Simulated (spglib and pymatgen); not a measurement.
**Ba3CaRu2O9: one structure**

A powder of Ba3CaRu2O9 is trigonal.

Simulated powder pattern, Ag Kα, λ = 0.560885 Å (kinematic, ideal powder, no thermal factors, no anomalous dispersion; the 18 strongest lines at most, above 1 %, up to 2θ = 30°):

```json
[
 {"2θ (°)": "4.41", "I/Imax (%)": "5.7"},
 {"2θ (°)": "7.69", "I/Imax (%)": "6.7"},
 {"2θ (°)": "10.85", "I/Imax (%)": "100"},
 {"2θ (°)": "10.91", "I/Imax (%)": "99"},
 {"2θ (°)": "13.36", "I/Imax (%)": "14"},
 {"2θ (°)": "15.41", "I/Imax (%)": "68"},
 {"2θ (°)": "18.81", "I/Imax (%)": "23"},
 {"2θ (°)": "18.91", "I/Imax (%)": "45"},
 {"2θ (°)": "18.95", "I/Imax (%)": "22"},
 {"2θ (°)": "21.80", "I/Imax (%)": "23"},
 {"2θ (°)": "21.91", "I/Imax (%)": "23"},
 {"2θ (°)": "24.43", "I/Imax (%)": "22"},
 {"2θ (°)": "24.51", "I/Imax (%)": "21"},
 {"2θ (°)": "26.90", "I/Imax (%)": "12"},
 {"2θ (°)": "28.92", "I/Imax (%)": "12"},
 {"2θ (°)": "29.04", "I/Imax (%)": "13"},
 {"2θ (°)": "29.10", "I/Imax (%)": "12"},
 {"2θ (°)": "29.13", "I/Imax (%)": "12"}
]
```

Q: Index the lines and give the lattice centring and cell parameters.

A: Centring P, a = 5.902 Å, b = 5.902 Å, c = 7.286 Å, α = 90.00°, β = 90.00°, γ = 120.00°. Lines: 4.41° (0001), 7.69° (1 0 -1 1)+(0 1 -1 1), 10.85° (0 1 -1 2)+(1 0 -1 2), 10.91° (1 1 -2 0), 13.36° (0 2 -2 1)+(2 0 -2 1), 15.41° (2 0 -2 2)+(0 2 -2 2), 18.81° (1 0 -1 4)+(0 1 -1 4), 18.91° (1 2 -3 2)+(2 1 -3 2), 18.95° (3 0 -3 0), 21.80° (0 2 -2 4)+(2 0 -2 4), 21.91° (2 2 -4 0), 24.43° (2 1 -3 4)+(1 2 -3 4), 24.51° (3 1 -4 2)+(1 3 -4 2), 26.90° (0 4 -4 2)+(4 0 -4 2), 28.92° (1 1 -2 6), 29.04° (1 3 -4 4)+(3 1 -4 4), 29.10° (2 3 -5 2)+(3 2 -5 2), 29.13° (4 1 -5 0). The structure behind the pattern has space group P-3m1 (No. 164); the lines alone need not fix it.

Coordinates from mp-12832 of the Materials Project (computed, not measured). (spglib and pymatgen; tolerance 0.01 Å.)
